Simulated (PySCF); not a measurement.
Gas-phase reaction: 3 WOF₄ + 2 O₃ ⇌ 3 WO₂F₂ + 3 F₂O

Method: PySCF energies plus ideal-gas RRHO corrections (1 bar). † marks an energy on the PBE0/def2-TZVP geometry and frequencies; other levels use their own. MP2 and CCSD(T) freeze the core. All species are closed-shell singlets. B3LYP is the form with VWN-RPA correlation. W: scalar-relativistic def2 core potential, no spin-orbit coupling. WO₂F₂: computed as isolated molecules; such fragments, hydroxides, amides, oligomers or adducts are transient or little studied in the gas. MP2 isn't extrapolated to the basis-set limit; its ΔH°(298 K) is 1090.1 kJ in def2-SVP and 1055.0 kJ in def2-TZVPP. CCSD(T) isn't extrapolated to the basis-set limit; its ΔH°(298 K) is 1033.8 kJ in def2-SVP and 998.4 kJ in def2-TZVPP. The harmonic model lacks anharmonicity and excited electronic states, which grow with temperature; levels with a mode under 35 cm⁻¹ are left out. Strong static correlation: O₃. Soft modes under 120 cm⁻¹ make the harmonic entropy rough for WOF₄. Warning, large T1 diagnostic: O₃, WO₂F₂, WOF₄ (CCSD(T)/def2-SVP†).

| level | ΔE electronic, kJ | ΔH°(298 K), kJ | ΔS°(298 K), J/K | ΔG°(1200 K), kJ |
|---|---|---|---|---|
| B3LYP/def2-TZVP† | 970 | 962 | 203 | 728 |
| CCSD(T)/def2-SVP† | 1042 | 1034 | 203 | 800 |
| MP2/def2-SVP† | 1099 | 1090 | 203 | 857 |
| PBE/def2-TZVP† | 990 | 981 | 203 | 747 |
| PBE0/def2-TZVP | 982 | 973 | 203 | 740 |
| ωB97M-V/def2-TZVP† | 978 | 969 | 203 | 736 |
ΔH° is lowest at B3LYP/def2-TZVP† and highest at MP2/def2-SVP†. No reference value is set beside these.
